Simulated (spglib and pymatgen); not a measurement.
Consider the following.

```
Na2Pr4Br9NO
1.0
    8.80106     0.00000     0.00000
    0.00000    11.82613     0.00000
   -2.79421     0.00000     9.44248
Na Pr Br N O
4 8 18 2 2
Direct
  0.71990   0.98960   0.42720
  0.28010   0.48960   0.57280
  0.72110   0.51290   0.42760
  0.27890   0.01290   0.57240
  0.90660   0.75220   0.16420
  0.09340   0.25220   0.83580
  0.89360   0.75200   0.78890
  0.10640   0.25200   0.21110
  0.79460   0.03830   0.95310
  0.20540   0.53830   0.04690
  0.80000   0.45190   0.95430
  0.20000   0.95190   0.04570
  0.99210   0.00480   0.69540
  0.00790   0.50480   0.30460
  0.99290   0.49880   0.69560
  0.00710   0.99880   0.30440
  0.85310   0.75240   0.46580
  0.14690   0.25240   0.53420
  0.75260   0.24960   0.14530
  0.24740   0.74960   0.85470
  0.61700   0.59640   0.11930
  0.38300   0.09640   0.88070
  0.61430   0.90370   0.12230
  0.38570   0.40370   0.87770
  0.73320   0.24970   0.73880
  0.26680   0.74970   0.26120
  0.60330   0.58990   0.69020
  0.39670   0.08990   0.30980
  0.60050   0.91150   0.68640
  0.39950   0.41150   0.31360
  0.94250   0.87370   0.98530
  0.05750   0.37370   0.01470
  0.94370   0.62280   0.98550
  0.05630   0.12280   0.01450
```

Question: Determine the space group and list the independent atoms.

Answer: Monoclinic, point group 2, Pearson symbol mP34; the primitive cell holds 34 atoms. Sites, in one of the equivalent choices of origin:

Space group P2₁ (No. 4); a = 8.801 Å, b = 11.826 Å, c = 9.847 Å, α = γ = 90.00°, β = 106.48°

| atom | site | symmetry | x | y | z |
|---|---|---|---|---|---|
| Na | 2a | 1 | 0.2801 | 0.4896 | 0.5728 |
| Na | 2a | 1 | 0.2789 | 0.0129 | 0.5724 |
| Pr | 2a | 1 | 0.0934 | 0.2522 | 0.8358 |
| Pr | 2a | 1 | 0.1064 | 0.2520 | 0.2111 |
| Pr | 2a | 1 | 0.2054 | 0.5383 | 0.0469 |
| Pr | 2a | 1 | 0.2000 | 0.9519 | 0.0457 |
| Br | 2a | 1 | 0.0079 | 0.5048 | 0.3046 |
| Br | 2a | 1 | 0.0071 | 0.9988 | 0.3044 |
| Br | 2a | 1 | 0.1469 | 0.2524 | 0.5342 |
| Br | 2a | 1 | 0.7526 | 0.2496 | 0.1453 |
| Br | 2a | 1 | 0.6170 | 0.5964 | 0.1193 |
| Br | 2a | 1 | 0.6143 | 0.9037 | 0.1223 |
| Br | 2a | 1 | 0.2668 | 0.7497 | 0.2612 |
| Br | 2a | 1 | 0.3967 | 0.0899 | 0.3098 |
| Br | 2a | 1 | 0.3995 | 0.4115 | 0.3136 |
| N | 2a | 1 | 0.0575 | 0.3737 | 0.0147 |
| O | 2a | 1 | 0.0563 | 0.1228 | 0.0145 |

The structure is the DFT-relaxed one (GGA, GGA+U or r2SCAN) of Materials Project entry mp-684783. Worked out with spglib and pymatgen to 0.01 Å.
